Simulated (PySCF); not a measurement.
Gas-phase reaction: 5 CHCl2 ⇌ CCl2 + 2 CCl4 + C2H5

Energies from PySCF, thermal terms from the rigid-rotor harmonic-oscillator model, ideal gas at 1 bar. S°(298 K) at PBE0/def2-TZVP differs from the NASA 1993 table for C2H5 (+9 J/mol/K); whether the harmonic model or the table's entry is off was not settled. † marks an energy on the PBE0/def2-TZVP geometry and frequencies. CCSD(T) freezes the core. Open shells (unrestricted): CHCl2 (multiplicity 2), C2H5 (multiplicity 2); the rest are closed-shell singlets. B3LYP is the form with VWN-RPA correlation. CHCl2: computed as isolated molecules; such fragments, hydroxides, amides, oligomers or adducts are transient or little studied in the gas. CCSD(T) isn't extrapolated to the basis-set limit; its ΔH°(298 K) is -277.6 kJ in def2-SVP and -272.1 kJ in def2-TZVPP. The harmonic model lacks anharmonicity and excited electronic states, which grow with temperature; levels with a mode under 35 cm⁻¹ are left out. Internal rotation in C2H5 is treated as a harmonic vibration of one conformer, which makes the entropy rough. Warning, large T1 diagnostic: CCl2 (CCSD(T)/def2-SVP†).

ΔH° and ΔS° at 298 K: B3LYP/def2-TZVP† -195 kJ, -269 J/K; BLYP/def2-TZVP† -202 kJ, -269 J/K; CCSD(T)/def2-SVP† -278 kJ, -269 J/K; HF/def2-TZVP† -34 kJ, -269 J/K; PBE0/def2-SVP† -222 kJ, -269 J/K.

### Question
With the heat capacities included, give log10 K (1 bar) at 500, 1000, 1600, 1800, 2000 K from B3LYP/def2-TZVP†, BLYP/def2-TZVP†, CCSD(T)/def2-SVP†, HF/def2-TZVP†, PBE0/def2-SVP†.

### Answer
```json
[
 {"T (K)": "500", "B3LYP/def2-TZVP†": "6.4", "BLYP/def2-TZVP†": "7.1", "CCSD(T)/def2-SVP†": "15.0", "HF/def2-TZVP†": "-10.5", "PBE0/def2-SVP†": "9.2"},
 {"T (K)": "1000", "B3LYP/def2-TZVP†": "-3.6", "BLYP/def2-TZVP†": "-3.3", "CCSD(T)/def2-SVP†": "0.7", "HF/def2-TZVP†": "-12.0", "PBE0/def2-SVP†": "-2.2"},
 {"T (K)": "1600", "B3LYP/def2-TZVP†": "-7.2", "BLYP/def2-TZVP†": "-7.0", "CCSD(T)/def2-SVP†": "-4.5", "HF/def2-TZVP†": "-12.5", "PBE0/def2-SVP†": "-6.3"},
 {"T (K)": "1800", "B3LYP/def2-TZVP†": "-7.8", "BLYP/def2-TZVP†": "-7.6", "CCSD(T)/def2-SVP†": "-5.4", "HF/def2-TZVP†": "-12.5", "PBE0/def2-SVP†": "-7.0"},
 {"T (K)": "2000", "B3LYP/def2-TZVP†": "-8.3", "BLYP/def2-TZVP†": "-8.2", "CCSD(T)/def2-SVP†": "-6.2", "HF/def2-TZVP†": "-12.5", "PBE0/def2-SVP†": "-7.6"}
]
```
